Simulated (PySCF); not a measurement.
Gas-phase reaction: 3 MoOF₄ + 2 HCl → MoO₂Cl₂ + 2 MoF₆ + H₂O

Energies from PySCF (xtb for GFN2), thermal terms from the rigid-rotor harmonic-oscillator model, ideal gas at 1 bar. † marks an energy on the PBE0/def2-TZVP geometry and frequencies; other levels use their own. MP2 freezes the core. All species are closed-shell singlets. B3LYP is the form with VWN-RPA correlation. Mo: scalar-relativistic def2 core potential, no spin-orbit coupling. MP2 isn't extrapolated to the basis-set limit; its ΔH°(298 K) is 186.2 kJ in def2-SVP and 146.4 kJ in def2-TZVPP. The harmonic model lacks anharmonicity and excited electronic states, which grow with temperature; levels with a mode under 35 cm⁻¹ are left out. Soft modes under 120 cm⁻¹ make the harmonic entropy rough for MoOF₄, MoO₂Cl₂, MoF₆.

ΔH° and ΔS° at 298 K: B3LYP/def2-TZVP† 111 kJ, -153 J/K; BLYP/def2-TZVP† 97 kJ, -153 J/K; GFN2-xTB -213 kJ, -170 J/K; HF/def2-TZVP† 200 kJ, -153 J/K; MP2/def2-TZVPP† 146 kJ, -153 J/K.

With the heat capacities included, give log10 K (1 bar) at 600, 1000, 1400, 1600, 2500 K from B3LYP/def2-TZVP†, BLYP/def2-TZVP†, GFN2-xTB, HF/def2-TZVP†, MP2/def2-TZVPP†.


```json
[
 {"T (K)": "600", "B3LYP/def2-TZVP†": "-17.6", "BLYP/def2-TZVP†": "-16.4", "GFN2-xTB": "9.6", "HF/def2-TZVP†": "-25.4", "MP2/def2-TZVPP†": "-20.7"},
 {"T (K)": "1000", "B3LYP/def2-TZVP†": "-13.7", "BLYP/def2-TZVP†": "-13.0", "GFN2-xTB": "2.3", "HF/def2-TZVP†": "-18.3", "MP2/def2-TZVPP†": "-15.5"},
 {"T (K)": "1400", "B3LYP/def2-TZVP†": "-12.0", "BLYP/def2-TZVP†": "-11.5", "GFN2-xTB": "-0.9", "HF/def2-TZVP†": "-15.3", "MP2/def2-TZVPP†": "-13.3"},
 {"T (K)": "1600", "B3LYP/def2-TZVP†": "-11.4", "BLYP/def2-TZVP†": "-11.0", "GFN2-xTB": "-1.9", "HF/def2-TZVP†": "-14.3", "MP2/def2-TZVPP†": "-12.6"},
 {"T (K)": "2500", "B3LYP/def2-TZVP†": "-10.0", "BLYP/def2-TZVP†": "-9.8", "GFN2-xTB": "-4.3", "HF/def2-TZVP†": "-11.9", "MP2/def2-TZVPP†": "-10.8"}
]
```
